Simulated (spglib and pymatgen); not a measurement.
Space group R-3m, hexagonal axes (No. 166); a = b = 4.074 Å, c = 20.055 Å, α = β = 90.00°, γ = 120.00°

```tsv
atom	site	symmetry	x	y	z
La	3a	-3m	0.0000	0.0000	0.0000
Sm	3b	-3m	0.0000	0.0000	0.5000
S	6c	3m	0.0000	0.0000	0.2461
```

Problem. List all atoms of the conventional cell.

Solution. 12 atoms, in fractional coordinates:

```tsv
atom	x	y	z
La	0.0000	0.0000	0.0000
La	0.3333	0.6667	0.6667
La	0.6667	0.3333	0.3333
Sm	0.0000	0.0000	0.5000
Sm	0.3333	0.6667	0.1667
Sm	0.6667	0.3333	0.8333
S	0.0000	0.0000	0.2461
S	0.0000	0.0000	0.7539
S	0.3333	0.6667	0.4206
S	0.3333	0.6667	0.9128
S	0.6667	0.3333	0.0872
S	0.6667	0.3333	0.5794
```

The structure is the DFT-relaxed one (GGA, GGA+U or r2SCAN) of Materials Project entry mp-1222697. Analysis: spglib and pymatgen, 0.01 Å.
